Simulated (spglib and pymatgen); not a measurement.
# KNa(BH₄)₂: a form to analyse

This cell was written in a non-standard basis with a shifted origin.

```
CELL_PARAMETERS angstrom
      2.03991    -7.14081     0.86658
      7.77723   -11.90971     0.37234
      6.43861   -11.75850     4.76938
ATOMIC_POSITIONS crystal
  B  0.91120 0.78482 0.94487
  B  0.38851 0.30750 0.46756
  H  0.18165 0.95013 0.67442
  H  0.11807 0.57795 0.30225
  H  0.18165 0.51437 0.11018
  H  0.96954 0.72648 0.88653
  H  0.33017 0.36584 0.52590
  H  0.98958 0.14219 0.30225
  H  0.31013 0.95013 0.11018
  H  0.11807 0.14219 0.73800
  K  0.14986 0.54616 0.70621
  Na 0.64986 0.04616 0.20621
```

### Question
Find the space group, the conventional cell and the occupied Wyckoff positions.

### Answer
Trigonal, point group -3m, Pearson symbol hR12; the primitive cell holds 12 atoms. Sites, in one of the equivalent choices of origin:

Space group R-3m, hexagonal axes (No. 166); a = b = 4.599 Å, c = 20.969 Å, α = β = 90.00°, γ = 120.00°

| atom | site | symmetry | x | y | z |
|---|---|---|---|---|---|
| K | 3b | -3m | 0.0000 | 0.0000 | 0.5000 |
| Na | 3a | -3m | 0.0000 | 0.0000 | 0.0000 |
| B | 6c | 3m | 0.0000 | 0.0000 | 0.2613 |
| H | 6c | 3m | 0.0000 | 0.0000 | 0.3197 |
| H | 18h | .m | 0.3762 | 0.1881 | 0.0920 |

Structure: Materials Project mp-23758, relaxed with DFT. Analysis: spglib and pymatgen, 0.01 Å.
